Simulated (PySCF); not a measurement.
Gas-phase reaction: 2 GaF + 2 SF6 = Ga2F6 + 2 SF4

Method: PySCF energies plus ideal-gas RRHO corrections (1 bar). S°(298 K) at PBE0/def2-TZVP differs from the NASA 1993 table for SF4 (-5 J/mol/K); whether the harmonic model or the table's entry is off was not settled. † marks an energy on the PBE0/def2-TZVP geometry and frequencies; other levels use their own. MP2 freezes the core. 6-31G* has spherical d functions here. All species are closed-shell singlets. B3LYP is the form with VWN-RPA correlation. Ga: all electrons, no relativistic terms. Ga2F6: computed as isolated molecules; such fragments, hydroxides, amides, oligomers or adducts are transient or little studied in the gas. MP2 isn't extrapolated to the basis-set limit; its ΔH°(298 K) is -767.4 kJ in def2-SVP and -641.0 kJ in def2-TZVPP. The harmonic model lacks anharmonicity and excited electronic states, which grow with temperature; levels with a mode under 35 cm⁻¹ are left out. Soft modes under 120 cm⁻¹ make the harmonic entropy rough for Ga2F6.

ΔH° and ΔS° at 298 K: B3LYP/6-31G* -623 kJ, -27 J/K; BLYP/def2-TZVP† -615 kJ, -22 J/K; M06-2X/def2-TZVP† -638 kJ, -22 J/K; MP2/def2-SVP† -767 kJ, -22 J/K.

**Question.** With the heat capacities included, give log10 K (1 bar) at 800, 1000, 1200, 1600, 1800 K from B3LYP/6-31G*, BLYP/def2-TZVP†, M06-2X/def2-TZVP†, MP2/def2-SVP†.

**Answer.** 
| T (K) | B3LYP/6-31G* | BLYP/def2-TZVP† | M06-2X/def2-TZVP† | MP2/def2-SVP† |
|---|---|---|---|---|
| 800 | 39.7 | 39.5 | 41.0 | 49.5 |
| 1000 | 31.8 | 31.6 | 32.9 | 39.6 |
| 1200 | 26.4 | 26.4 | 27.4 | 33.1 |
| 1600 | 19.9 | 19.9 | 20.7 | 24.9 |
| 1800 | 17.7 | 17.8 | 18.5 | 22.2 |
